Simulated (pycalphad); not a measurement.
Source of the numbers: pycalphad with the COST 507 light-alloy database (1999); pressure 1 atm. The data set is of 1999 and partly superseded. Amounts are mole fractions of atoms.

Problem. Compare equilibrium and Scheil-Gulliver solidification of Al-48.64Zn (wt.%).

Solution. Both start at the liquidus, 569 °C. In full equilibrium the last liquid goes at 472 °C (range 97 K), and at 452 °C the alloy holds fcc. With no diffusion in the solid (Scheil-Gulliver, steps of 2 K) the liquid lasts to an invariant point at 381 °C (range 188 K), where the last 0.11 of it freezes; the solid then holds fcc 0.92, hcp (Zn) 0.08.

```
last step ahead of the change, T (°C)  liquid left there  liquid composition there (wt.%)  solids forming below it
-------------------------------------  -----------------  -------------------------------  -----------------------
569                                                 1.00                          48.6 Zn                      fcc
381                                                 0.11                          94.8 Zn           fcc + hcp (Zn)
```
Solids once formed stay as they are in this model, so peritectic reactions do not proceed; the changes are located to one step.
